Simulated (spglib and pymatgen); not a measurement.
Space group P-6m2 (No. 187); a = b = 4.105 Å, c = 4.523 Å, α = β = 90.00°, γ = 120.00°

```json
[
 {"atom": "Sr", "site": "1e", "symmetry": "-6m2", "x": "0.6667", "y": "0.3333", "z": "0.0000"},
 {"atom": "P", "site": "1d", "symmetry": "-6m2", "x": "0.3333", "y": "0.6667", "z": "0.5000"},
 {"atom": "Pt", "site": "1b", "symmetry": "-6m2", "x": "0.0000", "y": "0.0000", "z": "0.5000"}
]
```

Question: Describe the stacking of atomic layers parallel to (001) and the surface mesh of an ideal cut.

Answer: Surface mesh 4.105 Å × 4.105 Å, angle 120.0°, area 14.59 Å². The stacking repeats (up to a lateral shift) every 4.523 Å. Layers (atoms within 0.1 Å grouped), per mesh:

| layer | height (Å) | atoms | gap to next (Å) |
|---|---|---|---|
| 1 | 0.00 | P Pt | 2.26 |
| 2 | 2.26 | Sr | 2.26 |

The structure is the DFT-relaxed one (GGA, GGA+U or r2SCAN) of Materials Project entry mp-1217967. By spglib and pymatgen, symprec 0.01 Å.
